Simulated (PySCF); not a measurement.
Gas-phase reaction: 3 ZrCl₂(OH)₂ + 2 HOCl ⇌ 2 ZrCl₄.H₂O + 4 OH + ZrO₂

Energies from PySCF (xtb for GFN2), thermal terms from the rigid-rotor harmonic-oscillator model, ideal gas at 1 bar. S°(298 K) at PBE0/def2-TZVP differs from the NASA 1993 table for ZrO₂ (-6 J/mol/K); whether the harmonic model or the table's entry is off was not settled. † marks an energy on the PBE0/def2-TZVP geometry and frequencies; other levels use their own. CCSD(T) freezes the core. Open shells (unrestricted): OH (multiplicity 2, electronic degeneracy 4); the rest are closed-shell singlets. GFN2 has no spin-polarisation term. Spin-orbit splitting is ignored; it lowers the true energy and changes the entropy of OH. B3LYP is the form with VWN-RPA correlation. Zr: scalar-relativistic def2 core potential, no spin-orbit coupling. Adducts (ZrCl₄.H₂O) have no counterpoise correction, and HF, PBE, BLYP, B3LYP and PBE0 lack dispersion. ZrCl₂(OH)₂, ZrCl₄.H₂O: computed as isolated molecules; such fragments, hydroxides, amides, oligomers or adducts are transient or little studied in the gas. CCSD(T) isn't extrapolated to the basis-set limit. The harmonic model lacks anharmonicity and excited electronic states, which grow with temperature; levels with a mode under 35 cm⁻¹ are left out. Soft modes under 120 cm⁻¹ make the harmonic entropy rough for ZrCl₂(OH)₂, ZrCl₄.H₂O. Warning, large T1 diagnostic: ZrO₂ (CCSD(T)/def2-SVP†).

ΔH° and ΔS° at 298 K: B3LYP/def2-TZVP† 1079 kJ, 241 J/K; CCSD(T)/def2-SVP† 1009 kJ, 241 J/K; GFN2-xTB 1576 kJ, 203 J/K.

Task: With the heat capacities included, give log10 K (1 bar) at 600, 800, 1000, 1400, 1600 K from B3LYP/def2-TZVP†, CCSD(T)/def2-SVP†, GFN2-xTB.

Result: 
| T (K) | B3LYP/def2-TZVP† | CCSD(T)/def2-SVP† | GFN2-xTB |
|---|---|---|---|
| 600 | -81.3 | -75.2 | -126.6 |
| 800 | -57.9 | -53.4 | -92.4 |
| 1000 | -43.9 | -40.2 | -71.9 |
| 1400 | -27.9 | -25.3 | -48.5 |
| 1600 | -23.0 | -20.7 | -41.2 |
